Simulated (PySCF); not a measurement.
Gas-phase reaction: Ge2O2 + O2 ⇌ 2 GeO2

Energies from PySCF, thermal terms from the rigid-rotor harmonic-oscillator model, ideal gas at 1 bar. † marks an energy on the PBE0/def2-TZVP geometry and frequencies; other levels use their own. CCSD(T) freezes the core. Open shells (unrestricted): O2 (multiplicity 3); the rest are closed-shell singlets. Ge: all electrons, no relativistic terms. Ge2O2, GeO2: computed as isolated molecules; such fragments, hydroxides, amides, oligomers or adducts are transient or little studied in the gas. CCSD(T) isn't extrapolated to the basis-set limit; its ΔH°(298 K) is 143.6 kJ in def2-SVP and 105.0 kJ in def2-TZVPP. The harmonic model lacks anharmonicity and excited electronic states, which grow with temperature; levels with a mode under 35 cm⁻¹ are left out. Warning, large T1 diagnostic: GeO2 (CCSD(T)/def2-TZVPP†).

ΔH° and ΔS° at 298 K: CCSD(T)/def2-TZVPP† 105 kJ, -14 J/K; HF/def2-TZVP† 331 kJ, -14 J/K; M06-2X/def2-TZVP† 174 kJ, -14 J/K; PBE/def2-SVP 146 kJ, -15 J/K; PBE0/def2-TZVP 163 kJ, -14 J/K.

Q: With the heat capacities included, give log10 K (1 bar) at 500, 600, 1200, 1600, 1800 K from CCSD(T)/def2-TZVPP†, HF/def2-TZVP†, M06-2X/def2-TZVP†, PBE/def2-SVP, PBE0/def2-TZVP.

A: 
```csv
T (K),CCSD(T)/def2-TZVPP†,HF/def2-TZVP†,M06-2X/def2-TZVP†,PBE/def2-SVP,PBE0/def2-TZVP
500,-11.7,-35.2,-18.8,-16.0,-17.8
600,-9.8,-29.5,-15.8,-13.4,-14.9
1200,-5.2,-15.0,-8.2,-7.0,-7.7
1600,-4.0,-11.4,-6.3,-5.4,-5.9
1800,-3.6,-10.2,-5.6,-4.9,-5.3
```
